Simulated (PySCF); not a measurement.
Gas-phase reaction: BF + H2 = BH2F

Computed with PySCF and rigid-rotor harmonic-oscillator thermochemistry at 1 bar. † marks an energy on the PBE0/def2-TZVP geometry and frequencies; other levels use their own. MP2 freezes the core. 6-31G* has spherical d functions here. All species are closed-shell singlets. BH2F: computed as isolated molecules; such fragments, hydroxides, amides, oligomers or adducts are transient or little studied in the gas. MP2 isn't extrapolated to the basis-set limit; its ΔH°(298 K) is -224.5 kJ in def2-SVP and -214.8 kJ in def2-TZVPP. The harmonic model lacks anharmonicity and excited electronic states, which grow with temperature; levels with a mode under 35 cm⁻¹ are left out.

| level | ΔE electronic, kJ | ΔH°(298 K), kJ | ΔS°(298 K), J/K | ΔG°(1000 K), kJ |
|---|---|---|---|---|
| HF/6-31G* | -241 | -222 | -108 | -106 |
| HF/def2-TZVP† | -222 | -205 | -108 | -90 |
| MP2/def2-SVP† | -242 | -224 | -108 | -109 |
| PBE/def2-SVP | -246 | -230 | -109 | -114 |
| PBE0/def2-QZVP† | -241 | -224 | -108 | -109 |
| PBE0/def2-TZVP | -242 | -225 | -108 | -110 |
| LDA/def2-TZVP† | -262 | -245 | -108 | -129 |
| ωB97M-V/def2-TZVP† | -220 | -203 | -108 | -87 |
| ωB97X-V/def2-TZVP† | -234 | -217 | -108 | -101 |
ΔH° is lowest at LDA/def2-TZVP† and highest at ωB97M-V/def2-TZVP†. No reference value is set beside these.
